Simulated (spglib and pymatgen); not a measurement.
```cif
data_Ge3Li3Nd3
_chemical_formula_sum 'Li3 Nd3 Ge3'
_space_group_name_H-M_alt 'P-62m'
_space_group_IT_number 189
_space_group_name_Hall 'P -6 -2'
_cell_length_a 7.30446
_cell_length_b 7.30446
_cell_length_c 4.35677
_cell_angle_alpha 90.000
_cell_angle_beta 90.000
_cell_angle_gamma 120.000
loop_
_atom_site_label
_atom_site_type_symbol
_atom_site_symmetry_multiplicity
_atom_site_Wyckoff_symbol
_atom_site_fract_x
_atom_site_fract_y
_atom_site_fract_z
_atom_site_occupancy
Li1 Li 3 g 0.76804 0.76804 0.50000 1
Nd1 Nd 3 f 0.00000 0.58148 0.00000 1
Ge1 Ge 2 d 0.33333 0.66667 0.50000 1
Ge2 Ge 1 a 0.00000 0.00000 0.00000 1
```

Q: Compute the powder pattern for Co Kα radiation (λ = 1.79026 Å).

A: Simulated powder pattern, Co Kα, λ = 1.79026 Å (kinematic, ideal powder, no thermal factors, no anomalous dispersion; the 30 strongest lines at most, above 1 %, up to 2θ = 90°):

```csv
2θ (°),d (Å),I/Imax (%),hkl
16.27,6.326,23,(1 0 -1 0)
23.71,4.357,38,(0001)
28.37,3.652,43,(1 1 -2 0)
28.89,3.588,1.9,(1 0 -1 1)
32.88,3.163,37,(2 0 -2 0)
37.30,2.799,87,(1 1 -2 1)
40.94,2.560,100,(2 0 -2 1)
43.97,2.391,19,(2 1 -3 0)
48.52,2.178,23,(0002)
50.24,2.109,18,(3 0 -3 0)
50.56,2.096,24,(2 1 -3 1)
51.52,2.060,2.6,(1 0 -1 2)
57.17,1.871,13,(1 1 -2 2)
58.71,1.826,9.5,(2 2 -4 0)
59.86,1.794,14,(2 0 -2 2)
61.35,1.754,23,(3 1 -4 0)
64.21,1.684,1.8,(2 2 -4 1)
66.74,1.627,29,(3 1 -4 1)
67.54,1.610,11,(2 1 -3 2)
72.43,1.515,12,(3 0 -3 2)
74.05,1.487,2.0,(4 0 -4 1)
76.10,1.452,1.6,(0003)
76.17,1.451,3.1,(3 2 -5 0)
79.53,1.399,8.0,(2 2 -4 2)
80.85,1.380,3.2,(4 1 -5 0)
81.10,1.377,18,(3 2 -5 1)
81.85,1.366,21,(3 1 -4 2)
83.11,1.349,9.2,(1 1 -2 3)
85.41,1.320,13,(2 0 -2 3)
85.72,1.316,5.4,(4 1 -5 1)
```

Coordinates from mp-15821 of the Materials Project (computed, not measured). (spglib and pymatgen; tolerance 0.01 Å.)
